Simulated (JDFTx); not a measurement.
An input for JDFTx (a modified build) (BaPb(001), CANDLE, water, 0.5 M KCl; bohr, hartree) and the course of its log:

```
lattice \
  10.1817876677 -5.0908938338 0.0000000000 \
  0.0000000000 12.0831167107 0.0000000000 \
  0.0000000000 0.0000000000 44.0306187038
coords-type Lattice
ion Ba 0.8689705046 0.7379410092 -0.1588726359 0
ion Ba 0.1330300000 0.2660600000 -0.0525180260 0
ion Ba 0.8669700000 0.7339400000 0.0525180260 0
ion Ba 0.1310294954 0.2620589908 0.1588726359 0
ion Pb 0.5733960074 0.1467920148 -0.1575195318 0
ion Pb 0.4229700000 0.8459400000 -0.0525180260 0
ion Pb 0.5770300000 0.1540600000 0.0525180260 0
ion Pb 0.4266039926 0.8532079852 0.1575195318 0
ion-species pseudo/ba_pbe_v1.upf
ion-species pseudo/pb_pbe_v1.upf
elec-cutoff 20 100
elec-ex-corr gga-PBE
coulomb-interaction Slab 001
coulomb-truncation-embed 0 0 0
kpoint-folding 4 4 1
elec-smearing Fermi 0.01
elec-n-bands 63
target-mu -0.073131
electronic-scf nIterations 100 energyDiffThreshold 1e-07
fluid LinearPCM
pcm-variant CANDLE
fluid-solvent H2O
fluid-cation K+ 0.5
fluid-anion Cl- 0.5
fluid-minimize nIterations 400 knormThreshold 1e-12
wavefunction read f0.wfns
elec-initial-eigenvals f0.eigenvals
elec-initial-fillings read f0.fillings
fluid-initial-state f0.fluidState
dump-name f0_u0.$VAR
dump End State Ecomponents EigStats BandEigs Forces ElecDensity IonicPositions Fillings Kpoints Dtot FluidDebug BoundCharge FluidDensity
```

```
[one cycle in 5 is shown, and the last three; fluid-solver lines are left out]
	FillingsUpdate:  mu: -0.073131000  nElectrons: 98.526863
SCF: Cycle:  0   G: -339.621837951507814   dG: +1.465e-01   |Residual|: 5.624e-02   |deigs|: 7.437e-06
	FillingsUpdate:  mu: -0.073131000  nElectrons: 100.721674
SCF: Cycle:  5   G: -339.076373525637507   dG: +4.747e-01   |Residual|: 1.006e-01   |deigs|: 1.149e-02
	FillingsUpdate:  mu: -0.073131000  nElectrons: 98.596335
SCF: Cycle: 10   G: -339.567948682604253   dG: -4.934e-04   |Residual|: 5.847e-02   |deigs|: 6.841e-04
	FillingsUpdate:  mu: -0.073131000  nElectrons: 98.765002
SCF: Cycle: 15   G: -339.553051982103909   dG: +1.733e-02   |Residual|: 5.937e-02   |deigs|: 1.026e-03
	FillingsUpdate:  mu: -0.073131000  nElectrons: 98.660043
SCF: Cycle: 20   G: -339.546432882738316   dG: -3.050e-04   |Residual|: 6.110e-02   |deigs|: 7.385e-04
	FillingsUpdate:  mu: -0.073131000  nElectrons: 98.992727
SCF: Cycle: 25   G: -339.468207059837312   dG: +8.379e-02   |Residual|: 7.134e-02   |deigs|: 2.561e-03
	FillingsUpdate:  mu: -0.073131000  nElectrons: 101.205674
SCF: Cycle: 30   G: -338.948462322407522   dG: -6.722e-02   |Residual|: 1.060e-01   |deigs|: 1.309e-03
	FillingsUpdate:  mu: -0.073131000  nElectrons: 101.258624
SCF: Cycle: 35   G: -338.460979728977009   dG: +1.063e+00   |Residual|: 1.393e-01   |deigs|: 1.893e-02
	FillingsUpdate:  mu: -0.073131000  nElectrons: 98.624381
SCF: Cycle: 40   G: -339.734240733577963   dG: +2.051e-02   |Residual|: 4.426e-02   |deigs|: 1.510e-03
	FillingsUpdate:  mu: -0.073131000  nElectrons: 100.867229
SCF: Cycle: 45   G: -339.179374236138983   dG: -8.327e-02   |Residual|: 8.689e-02   |deigs|: 1.742e-03
	FillingsUpdate:  mu: -0.073131000  nElectrons: 98.498334
SCF: Cycle: 50   G: -339.562837246852666   dG: -1.127e-01   |Residual|: 6.194e-02   |deigs|: 3.700e-03
	FillingsUpdate:  mu: -0.073131000  nElectrons: 97.558553
SCF: Cycle: 55   G: -339.705495233163049   dG: -8.801e-03   |Residual|: 3.774e-02   |deigs|: 8.311e-04
	FillingsUpdate:  mu: -0.073131000  nElectrons: 99.829952
SCF: Cycle: 60   G: -339.210114128268629   dG: -9.509e-02   |Residual|: 9.448e-02   |deigs|: 1.785e-03
	FillingsUpdate:  mu: -0.073131000  nElectrons: 101.751949
SCF: Cycle: 65   G: -338.280589290532362   dG: +1.109e-01   |Residual|: 1.445e-01   |deigs|: 1.267e-03
	FillingsUpdate:  mu: -0.073131000  nElectrons: 102.235012
SCF: Cycle: 70   G: -338.545262309269503   dG: +1.435e-02   |Residual|: 1.228e-01   |deigs|: 1.034e-03
	FillingsUpdate:  mu: -0.073131000  nElectrons: 99.728108
SCF: Cycle: 75   G: -339.530496654133174   dG: -6.243e-02   |Residual|: 5.531e-02   |deigs|: 1.391e-03
	FillingsUpdate:  mu: -0.073131000  nElectrons: 99.009814
SCF: Cycle: 80   G: -339.639583384727985   dG: +5.184e-02   |Residual|: 4.691e-02   |deigs|: 2.429e-03
	FillingsUpdate:  mu: -0.073131000  nElectrons: 97.567780
SCF: Cycle: 85   G: -339.803535106346374   dG: +4.236e-03   |Residual|: 8.244e-03   |deigs|: 3.507e-03
	FillingsUpdate:  mu: -0.073131000  nElectrons: 97.840922
SCF: Cycle: 90   G: -339.809536585726050   dG: -3.310e-04   |Residual|: 1.519e-03   |deigs|: 4.573e-04
	FillingsUpdate:  mu: -0.073131000  nElectrons: 97.897926
SCF: Cycle: 95   G: -339.809784991961578   dG: -1.716e-06   |Residual|: 1.331e-04   |deigs|: 4.177e-05
	FillingsUpdate:  mu: -0.073131000  nElectrons: 97.897918
SCF: Cycle: 97   G: -339.809785305221226   dG: -2.854e-07   |Residual|: 8.129e-05   |deigs|: 3.111e-05
	FillingsUpdate:  mu: -0.073131000  nElectrons: 97.898823
SCF: Cycle: 98   G: -339.809785492102947   dG: -1.869e-07   |Residual|: 7.048e-05   |deigs|: 4.259e-05
	FillingsUpdate:  mu: -0.073131000  nElectrons: 97.898652
SCF: Cycle: 99   G: -339.809785685192026   dG: -1.931e-07   |Residual|: 5.138e-05   |deigs|: 6.655e-05
SCF: None of the convergence criteria satisfied after 100 iterations.
IonicMinimize: Iter:   0  G: -339.809785685192026  |grad|_K:  0.000e+00
IonicMinimize: Converged (|grad|_K<1.000000e-04).
```

This run gave no converged result. The electronic loop ended without meeting its threshold, so the last energy, electron count and forces aren't results.
